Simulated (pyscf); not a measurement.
6 gas-phase steps of one pattern: four-centre exchange on the singlet surface, Br–H + Ge–S or Br–H + S–Si or Cl–H + Ge–S or Cl–H + Ge–Se or Cl–H + O–Sn or H–I + S–Si broken and Br–Ge + H–S or Br–Si + H–S or Cl–Ge + H–S or Cl–Ge + H–Se or Cl–Sn + H–O or H–S + I–Si formed. PySCF, gas phase, ωB97X-D3(BJ)/def2-SVP geometries. Electronic energies in kcal/mol, from the separated reactants; ΔE‡ at ωB97M-D3(BJ)/def2-TZVP, beside the barrier at PBE/def2-TZVP on the same structures. Rows were drawn at random from the steps of this pattern with a verified saddle, stable references and no exit in the data more than 5 kcal/mol lower.

```json
[
 {"row": "1", "step": "H₂B–O–SnH₃ + HCl -> Cl–SnH₃ + H₂B–OH", "ΔE‡(PBE)": "-1.3", "ΔE‡": "1.6"},
 {"row": "2", "step": "H₃Si–S–GeH₃ + HBr → H₃Si–SH + H₃Ge–Br", "ΔE‡(PBE)": "19.3", "ΔE‡": "23.0"},
 {"row": "3", "step": "H₃Si–S–GeH₃ + HBr -> H₃Si–Br + HS–GeH₃", "ΔE‡(PBE)": "17.6", "ΔE‡": "20.3"},
 {"row": "4", "step": "H₃Si–S–SiH₃ + HI → H₃Si–I + H₃Si–SH", "ΔE‡(PBE)": "20.2", "ΔE‡": "?"},
 {"row": "5", "step": "HS–Ge(Cl)(Cl)–Cl + HCl → H₂S + Cl–Ge(Cl)(Cl)–Cl", "ΔE‡(PBE)": "21.4", "ΔE‡": "29.1"},
 {"row": "6", "step": "Cl–Ge(Cl)(Cl)–SeH + HCl → H₂Se + Cl–Ge(Cl)(Cl)–Cl", "ΔE‡(PBE)": "23.7", "ΔE‡": "31.9"}
]
```

Problem. From a straight line through the complete rows, estimate the missing barrier and say how far the line can be trusted.

Solution. Over the 5 complete rows the means are +16.1 (ΔE‡(PBE)) and 21.2 (ΔE‡); least squares gives b = 1.17 and a = 2.3 kcal/mol, with residuals of 1.9 kcal/mol (root mean square; largest 2.6, row 3). For row 4: 2.3 + 1.17 × (+20.2) = 25.9 kcal/mol. The computed barrier is 23.3 kcal/mol, 2.6 under the line. The line follows the complete rows closely. Each barrier is that of the saddle found. Elements up to Kr have no core potential and no relativistic terms here. Elements past Kr carry the def2 core potentials, without spin-orbit coupling.
